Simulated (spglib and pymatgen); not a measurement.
Space group P2₁/c (No. 14); a = 8.138 Å, b = 6.127 Å, c = 11.734 Å, α = γ = 90.00°, β = 131.13°

```csv
atom,site,symmetry,x,y,z
Cs,4e,1,0.1209,0.9494,0.2277
Cs,4e,1,0.3014,0.3976,0.1207
Be,4e,1,0.4055,0.9361,0.0208
O,4e,1,0.3419,0.3980,0.3922
O,4e,1,0.2699,0.8588,0.0582
```

Problem. Treat the ions as point charges Cs +1, Be +2, O -2: what are the Madelung potentials and the lattice sum per formula unit?

Solution. Ewald energy -81.21 eV per Cs2BeO2 (-7836 kJ/mol). Potentials: Cs (4e at 0.121, 0.949, 0.228) -8.21 V, Cs (4e at 0.301, 0.398, 0.121) -8.04 V, Be (4e) -29.78 V, O (4e at 0.342, 0.398, 0.392) 23.22 V, O (4e at 0.270, 0.859, 0.058) 20.09 V (zero of potential: the cell average). This is the point-charge term alone, without repulsion, polarisation or covalency.

Structure: Materials Project mp-755292, relaxed with DFT. (spglib and pymatgen; tolerance 0.01 Å.)
